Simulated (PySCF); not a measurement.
Gas-phase reaction: 2 SnH₃Cl + 4 HCl → 2 SnCl₃ + 5 H₂

Energies from PySCF (xtb for GFN2), thermal terms from the rigid-rotor harmonic-oscillator model, ideal gas at 1 bar. † marks an energy on the PBE0/def2-TZVP geometry and frequencies; other levels use their own. CCSD(T) freezes the core. Open shells (unrestricted): SnCl₃ (multiplicity 2); the rest are closed-shell singlets. GFN2 has no spin-polarisation term. B3LYP is the form with VWN-RPA correlation. Sn: scalar-relativistic def2 core potential, no spin-orbit coupling. SnH₃Cl, SnCl₃: computed as isolated molecules; such fragments, hydroxides, amides, oligomers or adducts are transient or little studied in the gas. CCSD(T) isn't extrapolated to the basis-set limit. The harmonic model lacks anharmonicity and excited electronic states, which grow with temperature; levels with a mode under 35 cm⁻¹ are left out. Soft modes under 120 cm⁻¹ make the harmonic entropy rough for SnCl₃.

ΔH° and ΔS° at 298 K: B3LYP/def2-TZVP† -166 kJ, 56 J/K; BLYP/def2-TZVP† -208 kJ, 56 J/K; CCSD(T)/def2-SVP† -79 kJ, 56 J/K; GFN2-xTB -280 kJ, 80 J/K.

Problem. With the heat capacities included, give log10 K (1 bar) at 600, 800, 1000, 1800, 2000 K from B3LYP/def2-TZVP†, BLYP/def2-TZVP†, CCSD(T)/def2-SVP†, GFN2-xTB.

Solution. 
```json
[
 {"T (K)": "600", "B3LYP/def2-TZVP†": "17.9", "BLYP/def2-TZVP†": "21.5", "CCSD(T)/def2-SVP†": "10.3", "GFN2-xTB": "29.1"},
 {"T (K)": "800", "B3LYP/def2-TZVP†": "14.6", "BLYP/def2-TZVP†": "17.3", "CCSD(T)/def2-SVP†": "8.9", "GFN2-xTB": "23.3"},
 {"T (K)": "1000", "B3LYP/def2-TZVP†": "12.7", "BLYP/def2-TZVP†": "14.9", "CCSD(T)/def2-SVP†": "8.1", "GFN2-xTB": "19.8"},
 {"T (K)": "1800", "B3LYP/def2-TZVP†": "9.2", "BLYP/def2-TZVP†": "10.4", "CCSD(T)/def2-SVP†": "6.7", "GFN2-xTB": "13.6"},
 {"T (K)": "2000", "B3LYP/def2-TZVP†": "8.8", "BLYP/def2-TZVP†": "9.9", "CCSD(T)/def2-SVP†": "6.5", "GFN2-xTB": "12.7"}
]
```
